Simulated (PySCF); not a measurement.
Gas-phase reaction: AlO + 3 AlF₃ → 4 AlF₂ + FO

Energies from PySCF, thermal terms from the rigid-rotor harmonic-oscillator model, ideal gas at 1 bar. The comparison is the NASA 1993 polynomial table, which mixes measured and estimated data. After a fit of one offset per element over all species, the range-separated, M06-2X, PBE0/def2-QZVP and CCSD(T)/def2-TZVPP enthalpies, where run, lie to one side of the table for AlF₂ (+60 kJ/mol): a fault of the table's entry, another state or a shared error of the levels is possible; this was not checked at source. † marks an energy on the PBE0/def2-TZVP geometry and frequencies. Open shells (unrestricted): AlO (multiplicity 2), AlF₂ (multiplicity 2), FO (multiplicity 2); the rest are closed-shell singlets. Spin-orbit splitting is ignored; it lowers the true energy and changes the entropy of FO. B3LYP is the form with VWN-RPA correlation. For this reaction the table lies outside the span of B3LYP, M06-2X, PBE0, r2SCAN, ωB97M-V, ωB97X-V in their largest bases here; which side is off was not settled. The table's entry may be an old estimate for AlO, AlF₃, AlF₂, FO (not checked at source).

ωB97X-V/def2-TZVP† gives ΔH°(298 K) = 1072.8 kJ.

Question: What does B3LYP/def2-TZVP† give, and where does the table lie?

Answer: B3LYP/def2-TZVP†: 1052.3 kJ. Table: 891.6 kJ.
